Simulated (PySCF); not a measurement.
Gas-phase reaction: 3 ethylsilane + C₆H₆ = 3 SiH₂ + 4 C₃H₆ (propylene)

Method: PySCF energies (xtb for GFN2) plus ideal-gas RRHO corrections (1 bar). † marks an energy on the PBE0/def2-TZVP geometry and frequencies; other levels use their own. CCSD(T) freezes the core. 6-31G* has spherical d functions here. All species are closed-shell singlets. B3LYP is the form with VWN-RPA correlation. CCSD(T) isn't extrapolated to the basis-set limit. The harmonic model lacks anharmonicity and excited electronic states, which grow with temperature; levels with a mode under 35 cm⁻¹ are left out. Internal rotation in ethylsilane, C₃H₆ (propylene) is treated as a harmonic vibration of one conformer, which makes the entropy rough.

ΔH° and ΔS° at 298 K: B3LYP/6-31G* 872 kJ, 519 J/K; B3LYP/def2-TZVP† 857 kJ, 518 J/K; CCSD(T)/def2-SVP† 872 kJ, 518 J/K; GFN2-xTB 881 kJ, 516 J/K.

With the heat capacities included, give log10 K (1 bar) at 500, 1000, 1200, 2000, 2500 K from B3LYP/6-31G*, B3LYP/def2-TZVP†, CCSD(T)/def2-SVP†, GFN2-xTB.


```tsv
T (K)	B3LYP/6-31G*	B3LYP/def2-TZVP†	CCSD(T)/def2-SVP†	GFN2-xTB
500	-64.0	-62.5	-64.1	-65.1
1000	-18.8	-18.1	-18.9	-19.6
1200	-11.4	-10.8	-11.5	-12.1
2000	3.0	3.3	2.9	2.4
2500	7.1	7.3	7.0	6.5
```
